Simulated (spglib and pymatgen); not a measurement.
# ErOF in R-3m

```cif
data_Er6F6O6
_chemical_formula_sum 'Er6 O6 F6'
_space_group_name_H-M_alt 'R-3m :H'
_space_group_IT_number 166
_space_group_name_Hall '-R 3 2"'
_cell_length_a 3.74382
_cell_length_b 3.74382
_cell_length_c 18.64550
_cell_angle_alpha 90.000
_cell_angle_beta 90.000
_cell_angle_gamma 120.000
loop_
_atom_site_label
_atom_site_type_symbol
_atom_site_symmetry_multiplicity
_atom_site_Wyckoff_symbol
_atom_site_fract_x
_atom_site_fract_y
_atom_site_fract_z
_atom_site_occupancy
Er1 Er 6 c 0.00000 0.00000 0.25864 1
O1 O 6 c 0.00000 0.00000 0.37873 1
F1 F 6 c 0.00000 0.00000 0.13054 1
```

**Question.** What layers does a cut along (001) meet, and what is the surface unit cell?

**Answer.** Surface mesh 3.744 Å × 3.744 Å, angle 120.0°, area 12.14 Å². The stacking repeats (up to a lateral shift) every 6.215 Å. Layers (atoms within 0.1 Å grouped), per mesh:

| layer | height (Å) | atoms | gap to next (Å) |
|---|---|---|---|
| 1 | 0.00 | O | 0.55 |
| 2 | 0.55 | Er | 1.04 |
| 3 | 1.59 | F | 1.35 |
| 4 | 2.93 | F | 1.04 |
| 5 | 3.98 | Er | 0.55 |
| 6 | 4.52 | O | 1.69 |

Coordinates from mp-1072193 of the Materials Project (computed, not measured). Worked out with spglib and pymatgen to 0.01 Å.
